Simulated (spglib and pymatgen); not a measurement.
CaNb₄O₈ in Cm

```cif
data_Ca6Nb24O48
_chemical_formula_sum 'Ca6 Nb24 O48'
_space_group_name_H-M_alt 'Cm'
_space_group_IT_number 8
_space_group_name_Hall 'C -2y'
_cell_length_a 9.74506
_cell_length_b 10.40160
_cell_length_c 9.73846
_cell_angle_alpha 90.000
_cell_angle_beta 94.793
_cell_angle_gamma 90.000
loop_
_atom_site_label
_atom_site_type_symbol
_atom_site_symmetry_multiplicity
_atom_site_Wyckoff_symbol
_atom_site_fract_x
_atom_site_fract_y
_atom_site_fract_z
_atom_site_occupancy
Ca1 Ca 2 a 0.12670 0.00000 0.12900 1
Ca2 Ca 2 a 0.35150 0.50000 0.85280 1
Ca3 Ca 2 a 0.38070 0.00000 0.37770 1
Nb1 Nb 2 a 0.34980 0.50000 0.35230 1
Nb2 Nb 2 a 0.35250 0.00000 0.85030 1
Nb3 Nb 2 a 0.15330 0.00000 0.65220 1
Nb4 Nb 2 a 0.15160 0.50000 0.15250 1
Nb5 Nb 4 b 0.36690 0.21720 0.63650 1
Nb6 Nb 4 b 0.36240 0.28010 0.13670 1
Nb7 Nb 4 b 0.13420 0.21790 0.86140 1
Nb8 Nb 4 b 0.13920 0.28070 0.36770 1
O1 O 4 b 0.29780 0.36040 0.48260 1
O2 O 4 b 0.28600 0.13220 0.98770 1
O3 O 4 b 0.01150 0.13130 0.70940 1
O4 O 4 b 0.01430 0.36660 0.21270 1
O5 O 4 b 0.21380 0.13070 0.51240 1
O6 O 4 b 0.20880 0.36590 0.01340 1
O7 O 4 b 0.48810 0.36820 0.28640 1
O8 O 4 b 0.48210 0.14000 0.79820 1
O9 O 4 b 0.00000 0.33340 0.49730 1
O10 O 4 b 0.49570 0.34510 0.99820 1
O11 O 4 b 0.24900 0.32520 0.74930 1
O12 O 4 b 0.25170 0.16410 0.25130 1
```

Question: Decompose the zone-centre vibrations into irreducible representations and say which are IR or Raman active.

Answer: Point group m, 39 atoms in the primitive cell, 117 modes. Γ = 62A' + 55A''. Acoustic: 2A' + A''. IR active: 60A' + 54A''. Raman active: 60A' + 54A''. Silent: none. (Labels as in phonopy's character tables, standard setting.)

Question: Which tensor components does the point group allow?

Answer: 
| Item | Value |
|---|---|
| Point group | m |
| Centre of inversion | no |
| Chiral (Sohncke) group | no |
| Spontaneous polarisation | allowed, components x, z |
| Dielectric tensor | 4 independent; non-zero ε11, ε22, ε33, ε13 |
| Piezoelectric tensor | 10 independent; non-zero d11, d12, d13, d15, d24, d26, d31, d32, d33, d35 |
| Elastic tensor | 13 independent; non-zero C11, C12, C13, C15, C22, C23, C25, C33, C35, C44, C46, C55, C66 |

(Cartesian frame: b along y, a along x; Voigt indices.)

Coordinates from mp-1227240 of the Materials Project (computed, not measured). By spglib and pymatgen, symprec 0.01 Å.
